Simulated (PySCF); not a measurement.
Gas-phase reaction: 2 H₂BNH₂ → 2 BH₂ + N₂H₂ + 2 H

Computed with PySCF and rigid-rotor harmonic-oscillator thermochemistry at 1 bar. † marks an energy on the PBE0/def2-TZVP geometry and frequencies; other levels use their own. MP2 and CCSD(T) freeze the core. Open shells (unrestricted): BH₂ (multiplicity 2), H (multiplicity 2); the rest are closed-shell singlets. B3LYP is the form with VWN-RPA correlation. H₂BNH₂: computed as isolated molecules; such fragments, hydroxides, amides, oligomers or adducts are transient or little studied in the gas. MP2 isn't extrapolated to the basis-set limit. CCSD(T) isn't extrapolated to the basis-set limit.

| level | ΔH°(298 K), kJ |
|---|---|
| B3LYP/def2-TZVP† | 1434 |
| CCSD(T)/def2-SVP† | 1406 |
| CCSD(T)/def2-TZVPP† | … |
| MP2/def2-TZVPP† | 1433 |
| PBE/def2-SVP | … |
| PBE/def2-TZVP† | … |
| PBE0/def2-QZVP† | 1436 |
| PBE0/def2-SVP† | 1445 |
| r2SCAN/def2-TZVP† | … |

Question: Complete the blanks.

Answer: 
- CCSD(T)/def2-TZVPP†, ΔH°(298 K), kJ: 1428
- PBE/def2-SVP, ΔH°(298 K), kJ: 1435
- PBE/def2-TZVP†, ΔH°(298 K), kJ: 1421
- r2SCAN/def2-TZVP†, ΔH°(298 K), kJ: 1428
